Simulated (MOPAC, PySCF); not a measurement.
H4FInN2, SMILES `[NH2][In]([NH2])[F]`, neutral singlet in the gas phase. 

Z-matrix (Å, degrees):
```
In
F 1 1.9614
N 1 2.0062 2 111.58
H 3 1.0102 1 116.63 2 152.46
H 3 1.0112 4 108.89 1 129.79
N 1 2.0064 2 111.65 3 -169.01
H 6 1.0102 1 116.58 2 -152.18
H 6 1.0112 7 108.88 1 -129.68
```
Charge 0, spin multiplicity 1.

All levels are single points at this geometry (PBE0-D3(BJ)/def2-TZVP); Pople sets use spherical d functions. Orbital energies aren't observables, and empty levels follow the basis.

M06-2X/6-31G* (LANL2DZ on In) in PySCF gives HOMO (eV) = -8.38.

Question: Estimate the HOMO (eV) from each of these levels: PBE-D3(BJ)/def2-TZVP in PySCF; PBE0-D3(BJ)/def2-TZVP in PySCF; B3LYP/6-31G* (LANL2DZ on In) in PySCF; BP86/6-31G* (LANL2DZ on In) in PySCF; PM6 in MOPAC.

Answer: 
| level | HOMO (eV) |
|---|---|
| PBE-D3(BJ)/def2-TZVP in PySCF | -6.02 |
| PBE0-D3(BJ)/def2-TZVP in PySCF | -7.42 |
| B3LYP/6-31G* (LANL2DZ on In) in PySCF | -6.67 |
| BP86/6-31G* (LANL2DZ on In) in PySCF | -5.61 |
| PM6 in MOPAC | -10.03 |
